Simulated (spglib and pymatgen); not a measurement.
# Er4(Al8Pd3)3 in P-1

Space group P-1 (No. 2); a = 7.487 Å, b = 7.488 Å, c = 13.061 Å, α = 79.04°, β = 84.53°, γ = 60.14°

```tsv
atom	site	symmetry	x	y	z
Er	2i	1	0.1682	0.4380	0.1915
Er	2i	1	0.4984	0.7679	0.1915
Al	2i	1	0.8336	0.4820	0.0553
Al	2i	1	0.8330	0.0208	0.4382
Al	2i	1	0.1667	0.3536	0.4402
Al	2i	1	0.1654	0.6172	0.6713
Al	2i	1	0.5068	0.0566	0.3285
Al	2i	1	0.1596	0.7311	0.3298
Al	2i	1	0.4996	0.1479	0.0553
Al	2i	1	0.1674	0.8177	0.0452
Al	2i	1	0.4998	0.3134	0.5598
Al	2i	1	0.1639	0.1027	0.8164
Al	2i	1	0.6305	0.3080	0.1850
Al	2i	1	0.0420	0.1030	0.1837
Pd	2i	1	0.4920	0.3879	0.3614
Pd	2i	1	0.1717	0.1718	0.0000
Pd	2i	1	0.1668	0.2953	0.6386
Pd	2i	1	0.1749	0.0465	0.3620
Pd	1e	-1	0.5000	0.5000	0.0000
```

Decompose the zone-centre vibrations into irreducible representations and say which are IR or Raman active.

Point group -1, 37 atoms in the primitive cell, 111 modes. Γ = 54Ag + 57Au. Acoustic: 3Au. IR active: 54Au. Raman active: 54Ag. Silent: none. (Labels as in phonopy's character tables, standard setting.)

Structure: Materials Project mp-1212881, relaxed with DFT. (spglib and pymatgen; tolerance 0.01 Å.)
